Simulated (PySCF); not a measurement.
Gas-phase reaction: 2 (CH₃)₂Si + C₂H₂ (acetylene) ⇌ Si₂H₆ + 2 C₃H₄ (allene)

Method: PySCF energies plus ideal-gas RRHO corrections (1 bar). † marks an energy on the PBE0/def2-TZVP geometry and frequencies; other levels use their own. MP2 and CCSD(T) freeze the core. 6-31G* has spherical d functions here. All species are closed-shell singlets. B3LYP is the form with VWN-RPA correlation. No R ln 2 is added for the mirror-image form of (CH₃)₂Si. (CH₃)₂Si: computed as isolated molecules; such fragments, hydroxides, amides, oligomers or adducts are transient or little studied in the gas. MP2 isn't extrapolated to the basis-set limit; its ΔH°(298 K) is -73.5 kJ in def2-SVP and -55.6 kJ in def2-TZVPP. CCSD(T) isn't extrapolated to the basis-set limit; its ΔH°(298 K) is -89.7 kJ in def2-SVP and -68.2 kJ in def2-TZVPP. The harmonic model lacks anharmonicity and excited electronic states, which grow with temperature; levels with a mode under 35 cm⁻¹ are left out. Internal rotation in (CH₃)₂Si, Si₂H₆ is treated as a harmonic vibration of one conformer, which makes the entropy rough.

```json
[
 {"level": "B3LYP/6-31G*", "ΔE electronic, kJ": "-83", "ΔH°(298 K), kJ": "-112", "ΔS°(298 K), J/K": "-44", "ΔG°(2500 K), kJ": "0"},
 {"level": "CCSD(T)/def2-SVP†", "ΔE electronic, kJ": "-61", "ΔH°(298 K), kJ": "-90", "ΔS°(298 K), J/K": "-35", "ΔG°(2500 K), kJ": "3"},
 {"level": "HF/def2-TZVP†", "ΔE electronic, kJ": "-82", "ΔH°(298 K), kJ": "-110", "ΔS°(298 K), J/K": "-35", "ΔG°(2500 K), kJ": "-18"},
 {"level": "M06-2X/def2-TZVP†", "ΔE electronic, kJ": "-31", "ΔH°(298 K), kJ": "-60", "ΔS°(298 K), J/K": "-35", "ΔG°(2500 K), kJ": "32"},
 {"level": "MP2/def2-SVP†", "ΔE electronic, kJ": "-44", "ΔH°(298 K), kJ": "-73", "ΔS°(298 K), J/K": "-35", "ΔG°(2500 K), kJ": "19"},
 {"level": "MP2/def2-TZVPP†", "ΔE electronic, kJ": "-27", "ΔH°(298 K), kJ": "-56", "ΔS°(298 K), J/K": "-35", "ΔG°(2500 K), kJ": "37"},
 {"level": "PBE/def2-SVP", "ΔE electronic, kJ": "-94", "ΔH°(298 K), kJ": "-124", "ΔS°(298 K), J/K": "-34", "ΔG°(2500 K), kJ": "-38"},
 {"level": "PBE0/def2-QZVP†", "ΔE electronic, kJ": "-63", "ΔH°(298 K), kJ": "-92", "ΔS°(298 K), J/K": "-35", "ΔG°(2500 K), kJ": "0"},
 {"level": "PBE0/def2-SVP†", "ΔE electronic, kJ": "-77", "ΔH°(298 K), kJ": "-106", "ΔS°(298 K), J/K": "-35", "ΔG°(2500 K), kJ": "-14"}
]
```
ΔH° is lowest at PBE/def2-SVP and highest at MP2/def2-TZVPP†. No reference value is set beside these.
